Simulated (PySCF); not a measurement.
Proton-shift isomers of Oc1ccccn1. All species are isolated molecules in the gas phase. One relaxed conformer stands for each flexible species; it need not be the lowest. Strings in code marks are SMILES.

The four lowest singlet excitations (Tamm–Dancoff). The numbers are results of PBE0-D4/def2-TZVP // PBE0-D4/def2-SVP run with PySCF, not measurements. Excitations are Tamm–Dancoff values on a coarser integration grid. The basis has no diffuse functions, so Rydberg states are missing or too high.

| state | energy (eV) | wavelength (nm) | oscillator strength |
|---|---|---|---|
| S1 | 4.69 | 265 | 0.139 |
| S2 | 4.72 | 263 | 0.000 |
| S3 | 5.84 | 212 | 0.000 |
| S4 | 6.12 | 203 | 0.000 |

Problem. Which member gives these states?
A) `O=C1CC=CC=N1`
B) `Oc1ccccn1` (H–O–C–N torsion 0°)
C) `O=c1cccc[nH]1`

Solution. C, `O=c1cccc[nH]1`
